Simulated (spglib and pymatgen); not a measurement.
Nd(GeAu)₂: one structure

A powder of Nd(GeAu)₂ is tetragonal.

Simulated powder pattern, Cu Kα, λ = 1.54184 Å (kinematic, ideal powder, no thermal factors, no anomalous dispersion; the 18 strongest lines at most, above 1 %, up to 2θ = 90°):

```tsv
2θ (°)	I/Imax (%)
16.93	22
32.71	18
33.44	100
34.24	12
40.93	45
44.58	8.4
45.22	23
48.08	8.7
53.35	9.1
54.39	13
59.26	15
60.81	14
64.94	7.0
69.79	24
70.26	6.1
77.55	9.5
86.43	10
88.73	5.1
```

### Question
Index the lines and give the lattice centring and cell parameters.

### Answer
Centring I, a = b = 4.410 Å, c = 10.475 Å, α = β = γ = 90.00°. Lines: 16.93° (002), 32.71° (103), 33.44° (112), 34.24° (004), 40.93° (200), 44.58° (202), 45.22° (114), 48.08° (105), 53.35° (213), 54.39° (204), 59.26° (220), 60.81° (116), 64.94° (215), 69.79° (312), 70.26° (224), 77.55° (314), 86.43° (208), 88.73° (400). The structure behind the pattern has space group I4/mmm (No. 139); the lines alone need not fix it.

Structure: Materials Project mp-1068797, relaxed with DFT. Analysis: spglib and pymatgen, 0.01 Å.
